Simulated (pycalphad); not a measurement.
Effect of Mg content in Zn-Mg

Source of the numbers: pycalphad with the COST 507 light-alloy database (1999); pressure 1 atm. These are 1990s assessments: newer ones move some temperatures and phases. Phase fractions are per mole of atoms.

```
alloy              liquidus (K)  first solid  solidus (K)               phases at 370 K
-----------------  ------------  -----------  -----------  ----------------------------
Zn-8.421Mg (wt.%)           814    LAVES_C14          654  MG2ZN11 0.75, LAVES_C14 0.25
Zn-19.63Mg (wt.%)           855    LAVES_C14          689   MG2ZN3 0.95, LAVES_C14 0.05
Zn-58.75Mg (wt.%)           726          hcp          614           hcp 0.61, MGZN 0.39
```

Database names, with the compositions (at.%) that they take in these runs: LAVES_C14: Zn 66 Mg 33; MG2ZN11: Zn 85 Mg 15; MG2ZN3: Zn 60 Mg 40; MGZN: Zn 52 Mg 48.
